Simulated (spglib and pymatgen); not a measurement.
## TbGeIr: one structure

The cell below is in an arbitrary setting: basis, origin, orientation and order of atoms are not standard.

```xyz
12
Lattice="-7.6326 6.4734 4.8286 2.7253 -5.8936 2.3417 4.2410 -3.8190 5.7992" Properties=species:S:1:pos:R:3 pbc="T T T"
Ge    -4.1548     3.0484     5.2934
Ge     1.2649    -3.6557     4.2568
Ge    -0.9813     0.5230     5.4175
Ge    -3.1943     0.2924     9.2095
Ir     1.0215    -3.1557     6.7469
Ir    -2.6969    -0.7571     6.9377
Ir    -0.7380     0.0230     2.9274
Ir    -1.9270    -1.7957     9.9069
Tb     0.0505    -0.3060     8.1460
Tb     4.4740    -6.6456     7.3274
Tb     0.6659    -3.4267     9.7488
Tb     3.8586    -3.5249     5.7246
```

Question: What is the symmetry of this crystal? Give space group, standard cell and sites.

Answer: Orthorhombic, point group mmm, Pearson symbol oP12; the primitive cell holds 12 atoms. Sites, in one of the equivalent choices of origin:

Space group Pnma (No. 62); a = 6.903 Å, b = 4.308 Å, c = 7.568 Å, α = β = γ = 90.00°

```json
[
 {"atom": "Tb", "site": "4c", "symmetry": ".m.", "x": "0.0015", "y": "0.2500", "z": "0.6918"},
 {"atom": "Ge", "site": "4c", "symmetry": ".m.", "x": "0.2942", "y": "0.2500", "z": "0.3910"},
 {"atom": "Ir", "site": "4c", "symmetry": ".m.", "x": "0.1592", "y": "0.2500", "z": "0.0666"}
]
```

The structure is the DFT-relaxed one (GGA, GGA+U or r2SCAN) of Materials Project entry mp-22755. By spglib and pymatgen, symprec 0.01 Å.
